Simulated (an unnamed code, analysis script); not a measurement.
Records of electronic-structure calculations.

## MnO2 monolayer: magnetic anisotropy by several levels

The cell holds 3 atoms: 1 Mn and 2 O. Its edges and angles: a = 2.857 Å, b = 2.857 Å, c = 16.897 Å, α = 90.0°, β = 90.0°, γ = 120.0°. It derives from MnO2. One layer cut from the bulk crystal, 15 Å of vacuum. Vacuum lies along c.

```
method                                                    : PBE with U = 5.2 eV on Mn d (ortho-atomic projectors), PAW set soft_1; spinors with self-consistent spin–orbit coupling, one run a direction (and 3 further levels or steps)
program                                                   : the unnamed code and analysis script 1
settings of one run                                       : cutoff 420 eV, 7×7×1 k-mesh, Fermi-Dirac occupations, smearing width 0.01 eV, starting moments 2.86 0 0 μB
notes                                                     : The program’s warnings: structure snapped to symmetry. All of this holds for the ferromagnetic order, the only one run; whether the real compound orders so, or at all, is not tested, and the easy axis hangs on it. The cell was taken as built, with atoms unrelaxed.
easy direction among those tried, spin–orbit part         : normal
hardest less easiest direction, mesh 7x7x1                : 0.223 meV a cell of 3 atoms
orbital moment of Mn no. 1 along its axis, moments normal : -0.0137 μB
```

The easy direction among those tried is normal, by 0.223 meV a cell against the hardest one tried, on the mesh 7x7x1. All levels agree on the spin–orbit part's easy direction.

Measured cost of this study's runs, whether or not they are used above (unnamed code, MnO2, 3 atoms, cutoff 420 eV), on shared hosts:

| run | level | k-mesh | hardware | runs | wall time |
| --- | --- | --- | --- | --- | --- |
| SCF | PBE+U, spin-polarised | 7×7×1 | 4 threads of Arm Neoverse V1 | 1 | 1.5 s |
| SCF | PBE+U, spin-orbit | 5×5×1 | 1 thread of Arm Neoverse V1 | 4 | 16 to 82 s each |
| SCF | PBE+U, spin-orbit | 7×7×1 | 1 thread of Arm Neoverse V1 | 4 | 23 s to 2.1 min each |
| SCF and magnetic anisotropy, from a saved state | PBE+U, spin-polarised | 7×7×1 | 1 thread of Arm Neoverse V1 | 1 | 63 s |

Each time is that of one step. Some steps read the files of earlier runs, which need not all be listed here.

[Logs and program files are shortened in this print: banners, set-up blocks, solver, clock and traceback lines can be left out without a mark of their own.]

[Logs are printed without paths, hosts, clocks, repeated set-up lines and the standing remarks that a program may print on its own settings, such as how far it seeks lower states.]

[Hosts, paths, dates, database ids (printed as entryN), source tags and the programs' standing remarks are cut or masked in the printed files.]
